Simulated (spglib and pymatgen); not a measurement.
## Dy5(CoB3)2 structure problem

Data:

```cif
data_B6Co2Dy5
_chemical_formula_sum 'Dy5 Co2 B6'
_space_group_name_H-M_alt 'P 1'
_space_group_IT_number 1
_cell_length_a 8.39798
_cell_length_b 8.39798
_cell_length_c 8.39798
_cell_angle_alpha 37.437
_cell_angle_beta 37.437
_cell_angle_gamma 37.437
loop_
_space_group_symop_operation_xyz
  'x, y, z'
loop_
_atom_site_label
_atom_site_type_symbol
_atom_site_fract_x
_atom_site_fract_y
_atom_site_fract_z
_atom_site_occupancy
Dy1 Dy 0.00000 0.00000 0.00000 1
Dy2 Dy 0.74925 0.74925 0.74925 1
Dy3 Dy 0.25075 0.25075 0.25075 1
Dy4 Dy 0.58311 0.58311 0.58311 1
Dy5 Dy 0.41689 0.41689 0.41689 1
Co1 Co 0.88017 0.88017 0.88017 1
Co2 Co 0.11983 0.11983 0.11983 1
B1 B 0.83149 0.16851 0.50000 1
B2 B 0.16851 0.83149 0.50000 1
B3 B 0.50000 0.83149 0.16851 1
B4 B 0.50000 0.16851 0.83149 1
B5 B 0.16851 0.50000 0.83149 1
B6 B 0.83149 0.50000 0.16851 1
```

Q: What is the symmetry of this crystal? Give space group, standard cell and sites.

A: Trigonal, point group -3m, Pearson symbol hR13; the primitive cell holds 13 atoms. Sites, in one of the equivalent choices of origin:

Space group R-3m, hexagonal axes (No. 166); a = b = 5.3901 Å, c = 23.4003 Å, α = β = 90.00°, γ = 120.00°

| atom | site | symmetry | x | y | z |
|---|---|---|---|---|---|
| Dy | 3a | -3m | 0.0000 | 0.0000 | 0.0000 |
| Dy | 6c | 3m | 0.0000 | 0.0000 | 0.2508 |
| Dy | 6c | 3m | 0.0000 | 0.0000 | 0.4169 |
| Co | 6c | 3m | 0.0000 | 0.0000 | 0.1198 |
| B | 18g | .2 | 0.3315 | 0.3315 | 0.5000 |

The structure is the DFT-relaxed one (GGA, GGA+U or r2SCAN) of Materials Project entry mp-1105042. (spglib and pymatgen; tolerance 0.01 Å.)
